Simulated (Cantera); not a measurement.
Predominance diagram of Li at 1775 K against the partial pressures of O₂ and F₂ (log10, bar). Standard-state values (1 bar) from the NASA 1993 polynomials, evaluated with Cantera. Candidates: Li(l), LiF(l), Li₂O(s). Only these pure phases compete in this equilibrium. Not in the tables: the peroxide.

```
log p(F₂) \ log p(O₂)
        columns: -18, -17.2, -16.4, -15.5, -14.7, -13.9, -13.1, -12.3, -11.5, -10.6, -9.8, -9, -8.2, -7.4, -6.5, -5.7, -4.9, -4.1, -3.3, -2.5, -1.6, -0.8, 0
      1  A A A A A A A A A A A A A A A A A A A A A A A
   -0.7  B B B B B B B B B B B B B B B B B B B B B B B
   -2.4  B B B B B B B B B B B B B B B B B B B B B B B
   -4.1  B B B B B B B B B B B B B B B B B B B B B B B
   -5.9  B B B B B B B B B B B B B B B B B B B B B B B
   -7.6  B B B B B B B B B B B B B B B B B B B B B B B
   -9.3  B B B B B B B B B B B B B B B B B B B B B B B
    -11  B B B B B B B B B B B B B B B B B B B B B B B
  -12.7  B B B B B B B B B B B B B B B B B B B B B B B
  -14.4  B B B B B B B B B B B B B B B B B B B B B B B
  -16.1  B B B B B B B B B B B B B B B B B B B B B B B
  -17.9  B B B B B B B B B B B B B B B B B B B B C C C
  -19.6  B B B B B B B B B B B B B B B C C C C C C C C
  -21.3  B B B B B B B B B B B C C C C C C C C C C C C
    -23  B B B B B B B C C C C C C C C C C C C C C C C
```

A: out of reach (another gas would pass 10 bar, or a non-metal would condense); B: LiF(l); C: Li₂O(s).
